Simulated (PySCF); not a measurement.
Gas-phase reaction: SiH2Cl + CH3SiCl3 = CH3SiHCl2 + SiHCl2

Computed with PySCF (xtb for GFN2) and rigid-rotor harmonic-oscillator thermochemistry at 1 bar. † marks an energy on the PBE0/def2-TZVP geometry and frequencies; other levels use their own. Open shells (unrestricted): SiH2Cl (multiplicity 2), SiHCl2 (multiplicity 2); the rest are closed-shell singlets. GFN2 has no spin-polarisation term. B3LYP is the form with VWN-RPA correlation. SiH2Cl, SiHCl2: computed as isolated molecules; such fragments, hydroxides, amides, oligomers or adducts are transient or little studied in the gas. The harmonic model lacks anharmonicity and excited electronic states, which grow with temperature; levels with a mode under 35 cm⁻¹ are left out. Internal rotation in CH3SiCl3, CH3SiHCl2 is treated as a harmonic vibration of one conformer, which makes the entropy rough.

ΔH° and ΔS° at 298 K: B3LYP/def2-TZVP† -3 kJ, 14 J/K; GFN2-xTB -26 kJ, 11 J/K; HF/def2-TZVP† 0 kJ, 14 J/K; PBE0/def2-QZVP† 0 kJ, 14 J/K; PBE0/def2-SVP† 5 kJ, 14 J/K.

With the heat capacities included, give log10 K (1 bar) at 500, 800, 1000, 1200, 2500 K from B3LYP/def2-TZVP†, GFN2-xTB, HF/def2-TZVP†, PBE0/def2-QZVP†, PBE0/def2-SVP†.


```
T (K)  B3LYP/def2-TZVP†  GFN2-xTB  HF/def2-TZVP†  PBE0/def2-QZVP†  PBE0/def2-SVP†
-----  ----------------  --------  -------------  ---------------  --------------
500                 1.1       3.3            0.7              0.8             0.2
800                 0.9       2.2            0.7              0.7             0.4
1000                0.9       1.9            0.7              0.7             0.4
1200                0.8       1.7            0.7              0.7             0.5
2500                0.7       1.0            0.6              0.6             0.5
```
